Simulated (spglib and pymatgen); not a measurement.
**LiEu$_{4}$(BN$_{2}$)$_{3}$: a form to analyse**

Consider the following.

```xyz
14
Lattice="-3.6809 3.6809 3.6809 3.6809 -3.6809 3.6809 3.6809 3.6809 -3.6809" Properties=species:S:1:pos:R:3 pbc="T T T"
Li     0.0000     0.0000     0.0000
Eu     1.8404     1.8404    -1.8404
Eu     1.8404    -1.8404     1.8404
Eu     1.8404     1.8404     1.8404
Eu    -1.8404     1.8404     1.8404
B      0.0000     0.0000     3.6809
B      3.6809     0.0000     0.0000
B      0.0000     3.6809     0.0000
N      0.0000     0.0000     5.0308
N      0.0000     0.0000     2.3310
N      5.0308     0.0000     0.0000
N      2.3310     0.0000     0.0000
N      0.0000     5.0308     0.0000
N      0.0000     2.3310     0.0000
```

Problem. Determine the space group and list the independent atoms.

Solution. Cubic, point group m-3m, Pearson symbol cI28; the primitive cell holds 14 atoms. Sites, in one of the equivalent choices of origin:

Space group Im-3m (No. 229); a = 7.362 Å, b = 7.362 Å, c = 7.362 Å, α = 90.00°, β = 90.00°, γ = 90.00°

| atom | site | symmetry | x | y | z |
|---|---|---|---|---|---|
| Li | 2a | m-3m | 0.0000 | 0.0000 | 0.0000 |
| Eu | 8c | .-3m | 0.2500 | 0.2500 | 0.2500 |
| B | 6b | 4/mm.m | 0.0000 | 0.0000 | 0.5000 |
| N | 12e | 4m.m | 0.0000 | 0.0000 | 0.3166 |

The structure is the DFT-relaxed one (GGA, GGA+U or r2SCAN) of Materials Project entry mp-1097959. By spglib and pymatgen, symprec 0.01 Å.
